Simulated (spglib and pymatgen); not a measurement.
# Ce(FeP)₂: one structure

An unreduced description of a crystal follows.

```yaml
crystal:
  lattice:
    - [-3.78284, 0.00000, 10.32290]
    - [-1.89142, 1.89142, -5.16145]
    - [1.89142, -1.89142, -5.16145]
  atoms:
    - { symbol: Ce, position: [0.48162, 0.21141, 0.08155] }
    - { symbol: Fe, position: [0.98162, 0.96141, 0.83155] }
    - { symbol: Fe, position: [0.98162, 0.46141, 0.33155] }
    - { symbol: P, position: [0.48162, 0.56585, 0.43599] }
    - { symbol: P, position: [0.48162, 0.85697, 0.72711] }
```

**Question.** Find the space group, the conventional cell and the occupied Wyckoff positions.

**Answer.** Tetragonal, point group 4/mmm, Pearson symbol tI10; the primitive cell holds 5 atoms. Sites, in one of the equivalent choices of origin:

Space group I4/mmm (No. 139); a = 3.783 Å, b = 3.783 Å, c = 10.323 Å, α = 90.00°, β = 90.00°, γ = 90.00°

```
atom  site  symmetry       x       y       z
----  ----  --------  ------  ------  ------
Ce      2a     4/mmm  0.0000  0.0000  0.0000
Fe      4d      -4m2  0.0000  0.5000  0.2500
P       4e       4mm  0.0000  0.0000  0.3544
```

The structure is the DFT-relaxed one (GGA, GGA+U or r2SCAN) of Materials Project entry mp-6957. By spglib and pymatgen, symprec 0.01 Å.
